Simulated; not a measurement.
# Unnamed-code run on LiTi2Te4 (C2/m, 7 atoms in the cell): self-consistent single point

Level of theory: PBEsol, default PAW files made with PBE (plane waves; the unnamed code).

Input as run:

Input for the unnamed code:
```yaml
# Li(TiTe2)2
crystal:
  lattice:
    - [7.64442100, -1.91687800, 0.00000000]
    - [7.64442100, 1.91687800, 0.00000000]
    - [-2.86526900, 0.00000000, 5.99001500]
  atoms:
    - { symbol: Li, position_ang: [0.00000000, 0.00000000, 0.00000000] }
    - { symbol: Ti, position_ang: [3.07335231, -0.00000000, 1.56105781], spin: 1.0 }
    - { symbol: Ti, position_ang: [9.35022069, -0.00000000, 4.42895719], spin: 1.0 }
    - { symbol: Te, position_ang: [11.79856742, -0.00000000, 3.19747001] }
    - { symbol: Te, position_ang: [0.62500558, 0.00000000, 2.79254499] }
    - { symbol: Te, position_ang: [5.51120903, -0.00000000, 0.21438264] }
    - { symbol: Te, position_ang: [6.91236397, 0.00000000, 5.77563236] }
basis:
  ecutwfc: 420.0
kpoints:
  mp_grid:
    grid: [7, 7, 4]
hamiltonian:
  xc: pbesol
  pseudopotentials:
    kind: paw
magnetization:
  spin_polarized: true
scf:
  occupations:
    method: cold
    width: 0.136
output:
  forces: true
  eigenvalues: true
  stress: true
```

Log, with long lists cut:

```
WARN dft: RAYON_NUM_THREADS=1 ignored (pool sized by the plan → 1); use --threads N
basis.fft_grid_basis auto: the FFT boxes are laid along the combinations [[1, -1, 0], [0, 1, 0], [0, 0, 1]] of the cell's own vectors, 3.834, 7.881 and 6.640 Å …
Pseudopotentials: kind: paw
Pseudopotential: Li, paw, valence charge 3
Pseudopotential: Ti, paw, valence charge 12
Pseudopotential: Te, paw, valence charge 16
Crystal: 7 atoms, lattice volume = 175.548 Å³
Basis set: ecut = 420 eV, 3441 PW (Γ), FFT grids on a1−a2, a2, a3, exchange–correlation on 54×108×90 points (8 copies of the dense FFT grid, shifted against one another)
Bands: 56, of which v1, the nominal top of the filled ones, is band 46 counted from 1 (45 counted from 0)
Symmetry: 4 space group operations
Space group: C2/m (ITA 12), of the structure as read, at distance tolerance 5.6e-5 Å
Magnetic group: BNS 12.58 (UNI 65), of the structure as read, at distance tolerance 5.6e-5 Å
k-points: 60 of 196
PAW frozen core: Ti, regenerated for the run's functional, and the local potential with it
PAW frozen core: Te, regenerated for the run's functional, and the local potential with it
Initial density: superposition of atomic densities (chi_scale 0.1, normalization cell, long waves kept (reshape's long-wave potential 0.04 eV rms))
Starting moments: Σ|m| = 2 μB on 2 of 7 sites
Initial wavefunctions: pseudopotential atomic-orbital guess
Eigensolver: davidson
Functional: x = pbesol(κ = 0.804, μ = 0.12345679012345678), c = pbesol(β = 0.046)
iter 1 solved again at ethr=2.82e-3 eV; its pass at ethr=3.10e-3 eV (dr2=2.56e0 eV) is discarded
SCF iter   1: F=—  HF=-32763.486006 eV  |F-HF|=—  |Δ(HF+E_count)|=         —  Δρ=3.44e-2 (↑3.44e-2 ↓1.42e-2)  dr2=2.57e0  dr2_m=6.45e-1  M=0.319 μB ∫|m|=0.482 μB  β_m=0.30  ethr=2.82e-3  ⟨swp⟩=1.0  Hψ=34547  notcnv=0
Mixer restart at iter 1: flushing history
all-band conjugate gradients solve this SCF's bands
preconditioner: auto → Kerker (q_TF=auto, 2.445 Å⁻¹)
spin=Collinear: Kerker preconditioning applied to the charge; magnetization (m = ρ↑ − ρ↓) channel mixes plain (no charge-response kernel on spin).
SCF iter   2: F=—  HF=-32762.685326 eV  |F-HF|=—  |Δ(HF+E_count)|=   8.01e-1  Δρ=2.14e-2 (↑2.14e-2 ↓1.22e-2)  dr2=1.07e0  dr2_m=3.12e-1  M=0.318 μB ∫|m|=0.486 μB  β_m=0.54  ethr=2.82e-3  ⟨swp⟩=2.4  Hψ=8231  notcnv=0  defer=1
   [... lines left out ...]
SCF iter  15: F=—  HF=-32762.413727 eV  |F-HF|=—  |Δ(HF+E_count)|=   2.71e-8  S|Δr|=    0.00e0  Δρ=1.93e-6 (↑1.04e-6 ↓1.93e-6)  dr2=1.23e-8  dr2_m=2.41e-9  M=0.000 μB ∫|m|=0.001 μB  β_m=0.99  ethr=2.47e-11  ⟨swp⟩=4.2  Hψ=19992  notcnv=0
SCF iter  16: F=—  HF=-32762.413727 eV  |F-HF|=—  |Δ(HF+E_count)|=   6.62e-9  S|Δr|=    0.00e0  Δρ=8.52e-7 (↑8.52e-7 ↓5.29e-7)  dr2=4.42e-9  dr2_m=4.53e-10  M=0.000 μB ∫|m|=0.000 μB  β_m=0.99  ethr=1.36e-11  ⟨swp⟩=3.4  Hψ=14986  notcnv=0
SCF iter  17: F=—  HF=-32762.413727 eV  |F-HF|=—  |Δ(HF+E_count)|=   1.81e-9  S|Δr|=    0.00e0  Δρ=5.70e-7 (↑5.70e-7 ↓2.14e-7)  dr2=2.64e-9  dr2_m=9.41e-11  M=0.000 μB ∫|m|=0.000 μB  β_m=1.00  ethr=4.85e-12  ⟨swp⟩=3.0  Hψ=13986  notcnv=0
SCF iter  18: F=-32762.413727 eV  HF=-32762.413727 eV  |F-HF|=1.35e-10  |Δ(HF+E_count)|=  1.82e-10  S|Δr|=    0.00e0  Δρ=1.89e-7 (↑1.02e-7 ↓1.89e-7)  dr2=2.31e-10  dr2_m=9.98e-12  M=0.000 μB ∫|m|=0.000 μB  ethr=2.90e-12  ⟨swp⟩=2.6  Hψ=13212  notcnv=0
SCF 1 converged in 18 iterations: F = -32762.413727 eV  dr2 = 2.31e-10
WARN: the starting moments were not kept: the SCF closed with an absolute magnetisation of 3.6e-5 μB, where they sum to 2 μB in size (2 sites) …
Stability not checked (fill_not_monotonic)
SCF converged after 18 iterations
Magnetization: 0.0000 μB (45.5000 up, 45.5000 down)
Absolute magnetization: 0.0000 μB (∫|ρ↑−ρ↓|, with the PAW one-centre terms)
Spin contamination: 0.0000 ħ² per cell (⟨S²⟩ above its minimum at these occupations)
Per-site moments (μB) at R_I (Å): [(-4.9441941046257605e-8, 1.1804233292133686), (1.2103593293121396e-5, 1.130503070889086), (1.2103593293079261e-5, 1.1305030708890862), (-9.56621831911905e-7, 1.1305030708890862), (-9.566218318130258e-7, [...]
Free energy (F): -32762.413727 eV
Harris-Foulkes:  -32762.413727 eV  (|F-HF|=1.35e-10)
Internal energy: -32762.408163 eV  (E = F + TS)
E sigma→0 (E₀):  -32762.411872 eV
Entropy (-TS):   -0.005563 eV (-0.795 meV/atom)
Fermi energy:    9.697617 eV
Step filling:    the computed levels leave a gap of 0.0033 eV = 0.0 smearing widths
--- Per-component energies (eV) ---
  E_band       = -1469.213667
  E_kinetic    = 1291.752562
  E_local      = -7701.910485  (includes V_loc(G=0)·N_el)
   [... lines left out ...]
  max |Σ_I F_I| component: 0.00e0 eV/Å
--- Stress (GPa, compression-positive) ---
        0.338343       0.000000       0.859329
        0.000000      -1.338316       0.000000
        0.859329       0.000000      -0.892331
  P = ⅓ Tr σ = -0.6308 GPa (-6.308 kbar)
  The stress holds the Pulay correction. Without it, at fixed plane waves, as pw.x and ABINIT print it: P = -0.6537 GPa
--- Band table (eV; the first three rows and the last of 120) ---
  k-point 0 ↑: bands = ["-47.6952", "-47.6928", "-36.2827", "-26.9897", "-26.9893", "-26.9857", "-26.9840", "-26.9725", "-26.9684", "-26.9629", "-26.9613", "-26.9481", "-26.9473", "-26.9349", "-26.9339", "-26.9315", "-26.9310", "-26.9156", [...]
  k-point 1 ↑: bands = ["-47.6950", "-47.6931", "-36.2827", "-26.9896", "-26.9892", "-26.9855", "-26.9840", "-26.9725", "-26.9684", "-26.9628", "-26.9613", "-26.9479", "-26.9472", "-26.9351", "-26.9341", "-26.9318", "-26.9310", "-26.9156", [...]
  k-point 2 ↑: bands = ["-47.6946", "-47.6935", "-36.2827", "-26.9896", "-26.9890", "-26.9853", "-26.9840", "-26.9724", "-26.9685", "-26.9628", "-26.9613", "-26.9478", "-26.9471", "-26.9354", "-26.9342", "-26.9320", "-26.9310", "-26.9155", [...]
  k-point 59 ↓: bands = ["-47.6943", "-47.6933", "-36.2826", "-26.9887", "-26.9879", "-26.9854", "-26.9844", "-26.9727", "-26.9690", "-26.9623", "-26.9615", "-26.9476", "-26.9472", "-26.9341", "-26.9334", "-26.9321", "-26.9312", "-26.9149", [...]
```

The run converged in 18 iterations.

The starting cell comes from a database of computed structures (which also holds hypothetical and non-ambient phases and stackings), without a prior relaxation at this level. Its lattice was rescaled by a random factor within 2.5 % of one. Spin-orbit coupling is off. The starting moments vanished: the run ended non-magnetic. The program warned that a starting moment was not kept. The unnamed code's pressure includes its estimate of the finite-basis (Pulay) stress.

Cost on one core of a shared machine: roughly 80 s.
